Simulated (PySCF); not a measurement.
B(All)(Cl)(H) (C3H6BCl), SMILES B(Cl)CC=C. Geometry: PBE-D3(BJ)/def2-SVP. Other conformers were not sampled.

Give the equilibrium geometry at PBE-D3(BJ)/def2-SVP (PySCF confirms it by a frequency run) as Cartesian coordinates in Å. (An estimate is asked for; the answer gives what the named calculation found.)

Several could match; the one computed here: 
```xyz
11

B     -0.4095     0.4016     0.7239
C      0.2863    -0.8601     0.1043
C     -0.6152    -1.6532    -0.8025
C     -0.3886    -1.8896    -2.1065
H      0.5308    -1.4747     1.0105
H      1.2562    -0.6180    -0.3759
H     -1.5460    -2.0355    -0.3448
H      0.5216    -1.5225    -2.6099
H     -1.1042    -2.4609    -2.7176
Cl     0.4864     1.8895     1.0104
H     -1.5742     0.3988     1.0703
```
